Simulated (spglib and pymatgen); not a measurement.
**Sm3(P3Pd10)2 structure problem**

A powder of Sm3(P3Pd10)2 is cubic.

Simulated powder pattern, Cu Kα, λ = 1.54184 Å (kinematic, ideal powder, no thermal factors, no anomalous dispersion; the 18 strongest lines at most, above 1 %, up to 2θ = 90°):

```
2θ (°)  I/Imax (%)
------  ----------
32.70           24
35.92           32
38.18          100
41.72           31
43.72           23
44.38          8.9
49.36           12
60.47          4.7
62.54          7.2
64.57           28
66.06           13
69.98          5.3
73.80          3.7
76.15           18
77.55          9.1
78.02          3.5
85.36          3.5
88.55          3.0
```

Assign Miller indices and find the cell.

Centring F, a = b = c = 12.248 Å, α = β = γ = 90.00°. Lines: 32.70° (420), 35.92° (422), 38.18° (333)+(511), 41.72° (440), 43.72° (531), 44.38° (600)+(442), 49.36° (622), 60.47° (800), 62.54° (644)+(820), 64.57° (660)+(822), 66.06° (751)+(555), 69.98° (911)+(753), 73.80° (931), 76.15° (844), 77.55° (933)+(771), 78.02° (860)+(10 0 0), 85.36° (10 4 0)+(864), 88.55° (11 1 1)+(775). The structure behind the pattern has space group Fm-3m (No. 225); the lines alone need not fix it.

The structure is the DFT-relaxed one (GGA, GGA+U or r2SCAN) of Materials Project entry mp-1208970. Worked out with spglib and pymatgen to 0.01 Å.
